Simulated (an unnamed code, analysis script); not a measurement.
# Ni3Sn2S2: energy and field at fixed moment, checked by hand

Runs at fixed total moment give both an energy and the field that holds the moment. Check by hand that one is the integral of the other for Ni3Sn2S2, and predict a withheld energy.

Program: the unnamed code. Level of theory: PBE, PAW set soft_2. Results are calculated unless marked as measured.

### 1. The starting structure

Symmetry: R-3m, No. 166, trigonal system. The conventional cell has a = 5.459 Å, b = 5.459 Å, c = 13.169 Å, α = 90.00°, β = 90.00°, γ = 120.00°. Ni has 2 S at 2.22 Å nearest. Sn has 6 Ni at 2.70 Å and 6 S at 3.22 Å nearest. Sn has 6 Ni at 2.73 Å and 2 S at 2.83 Å nearest. S has 3 Ni at 2.22 Å and 4 Sn at 2.83 to 3.22 Å nearest. Farther neighbours and most contacts between anions are not listed.

The cell of this run holds 7 atoms, 3 of them with a starting moment; values «a cell» refer to the cell of the run in question.

### 2. One of the runs

input.yaml

```yaml
crystal:
  lattice:
    - [2.72972395, 1.5760068573, 4.3895359142]
    - [-2.72972395, 1.5760068573, 4.3895359142]
    - [0.0, -3.1520137147, 4.3895359142]
  atoms:
    - { symbol: Ni, position: [0.0, 0.5, 0.5], spin: 0.1666 }
    - { symbol: Ni, position: [0.5, 0.0, 0.5], spin: 0.1667 }
    - { symbol: Ni, position: [0.5, 0.5, 0.0], spin: 0.1667 }
    - { symbol: Sn, position: [0.5, 0.5, 0.5] }
    - { symbol: Sn, position: [0.0, 0.0, 0.0] }
    - { symbol: S, position: [0.215, 0.215, 0.215] }
    - { symbol: S, position: [0.785, 0.785, 0.785] }
magnetization:
  spin_polarized: true
  initial_magnetization: 0.5
  spin_locking: { lock_magnetization: hard }
kpoints:
  mp_grid: { grid: [9, 9, 9] }
hamiltonian:
  xc: pbe
scf:
  occupations: { method: fermi_dirac, width: 0.05 }
  max_iter: 120
  convergence: { dr2_threshold: 1.0e-08 }
basis:
  ecutwfc: 420.0
```

Run with:

```
$ dft run input.yaml --threads 1 --pin off --max-ram 2560MiB --backend cpu --events-out ev --progress --plain --runs-dir out
```

Numbers of over 12 decimals in the logs are rounded to 6 here.

What it wrote:

```text
Engine: dft, aarch64-unknown-linux-gnu
Pseudopotentials: kind: paw
Pseudopotential: Ni, paw, valence charge 18, recommended cutoff 420 eV (normal), Ni.paw
Pseudopotential: Sn, paw, valence charge 14, recommended cutoff 420 eV (normal), Sn.paw
Pseudopotential: S, paw, valence charge 6, recommended cutoff 420 eV (normal), S.paw
Functional definition: PBE
  parameter kappa = 0.804
[...]
E_nonlocal   = 1913.052975
  E_hartree    = 7208.528189
  E_xc         = -1215.261688
  E_vxc        = -697.314447  (∫ρ·V_xc dr)
  E_paw        = -14376.082673  (= ΣΔE_a)
  E_vpaw       = -2321.051527  (= ΣTr[D̂ρ^β])
  E_aug_tail   = 0.001622  (compensation charges beyond the density's cutoff)
  E_ewald      = -10441.433089
  E_smearing   = -0.032359  (= −TS)
  E_closure    = -0.000000  (closes the sum)
  Σ components = -31374.277993   (vs F -31374.277993, Δ=0.00e0)
[key lines of the parts left out:]
SCF converged after 15 iterations
Magnetization: 0.5000 μB (47.2500 up, 46.7500 down)
Free energy (F): -31374.277993 eV
Fermi energy:    13.321052 (↑ 13.403342, ↓ 13.238762) eV
```

Wall time 3.9 min (1 thread of Arm Neoverse V2, shared host); peak memory 1.7 GiB.

### 3. The table

The runs differ in the fixed total moment M alone. Energies count from a run without spin. The field is B = (E_F↑ − E_F↓)/2μB.

| M (μB a cell) | E (meV a cell) | B (T) |
| --- | --- | --- |
| 0.5 | 18.36 | 1422 |
| 1 | 89.30 | 3539 |
| 1.5 | 224.09 | 5854 |
| 2 | 423.82 | 7845 |
| 2.5 | ? | 9411 |
| 3 | 969.67 | 11066 |
| 3.5 | 1317.15 | 12985 |
| 4 | 1728.49 | 15805 |
| 4.5 | 2244.12 | 19238 |

Wanted: E at M = 2.5 μB.

### 4. The relation

Moving δN electrons from the down to the up channel costs (E_F↑ − E_F↓) δN and raises M by 2 μB δN, so dE/dM = (E_F↑ − E_F↓)/2μB = B, and one tesla is 0.05788 meV per μB. Between neighbours the trapezoid rule gives ΔE ≈ ½ (B₁ + B₂) ΔM × 0.05788:

| from M | to M | ΔE by the rule (meV) | ΔE of the runs (meV) |
| --- | --- | --- | --- |
| 0.5 | 1 | 71.78 | 70.95 |
| 1 | 1.5 | 135.92 | 134.79 |
| 1.5 | 2 | 198.23 | 199.73 |
| 2 | 2.5 | 249.72 | ? |
| 2.5 | 3 | 296.33 | ? |
| 3 | 3.5 | 348.04 | 347.48 |
| 3.5 | 4 | 416.61 | 411.34 |
| 4 | 4.5 | 507.09 | 515.63 |

So E(2.5) ≈ 423.82 + ½ × (7845 + 9411) × 0.5 × 0.05788 = 673.5 meV.

### 5. Summary of results

| Quantity | Value |
| --- | --- |
| predicted energy | 674 meV |
| computed energy | 674 meV |

The rule predicts 673.5 meV, and the run gave 674.0 meV; the trapezoid rule takes B as linear between the points. The field is positive throughout, so E rises with M over the whole range and no moment in it is held without a field. Only parallel starts were used; spin–orbit coupling and spin fluctuations are left out. Energies are free energies at a smearing of 0.05 eV, and with partly filled levels differences shift, at times strongly, as the smearing goes to zero.

[Logs and program files are shortened in this print: banners, set-up blocks, solver, clock and traceback lines can be left out without a mark of their own.]

[Logs are printed without paths, hosts, clocks, repeated set-up lines and the standing remarks that a program may print on its own settings, such as how far it seeks lower states.]

[Hosts, paths, dates, database ids (printed as entryN), source tags and the programs' standing remarks are cut or masked in the printed files.]
